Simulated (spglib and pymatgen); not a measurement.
Sr(NiO2)4 in R-3m

```cif
data_Ni12O24Sr3
_chemical_formula_sum 'Sr3 Ni12 O24'
_space_group_name_H-M_alt 'R-3m :H'
_space_group_IT_number 166
_space_group_name_Hall '-R 3 2"'
_cell_length_a 5.72523
_cell_length_b 5.72523
_cell_length_c 17.94896
_cell_angle_alpha 90.000
_cell_angle_beta 90.000
_cell_angle_gamma 120.000
loop_
_atom_site_label
_atom_site_type_symbol
_atom_site_symmetry_multiplicity
_atom_site_Wyckoff_symbol
_atom_site_fract_x
_atom_site_fract_y
_atom_site_fract_z
_atom_site_occupancy
Sr1 Sr 3 b 0.00000 0.00000 0.50000 1
Ni1 Ni 9 e 0.00000 0.50000 0.00000 1
Ni2 Ni 3 a 0.00000 0.00000 0.00000 1
O1 O 6 c 0.00000 0.00000 0.27977 1
O2 O 18 h 0.17730 0.35460 0.05580 1
```

Q: How many optical modes are there at Γ, of which symmetry, and which show in IR and Raman spectra?

A: Point group -3m, 13 atoms in the primitive cell, 39 modes. Γ = 3A1g + A2g + 4Eg + 2A1u + 7A2u + 9Eu. Acoustic: A2u + Eu. IR active: 6A2u + 8Eu. Raman active: 3A1g + 4Eg. Silent: A2g + 2A1u. (Labels as in phonopy's character tables, standard setting.)

Structure: Materials Project mp-18898, relaxed with DFT. (spglib and pymatgen; tolerance 0.01 Å.)
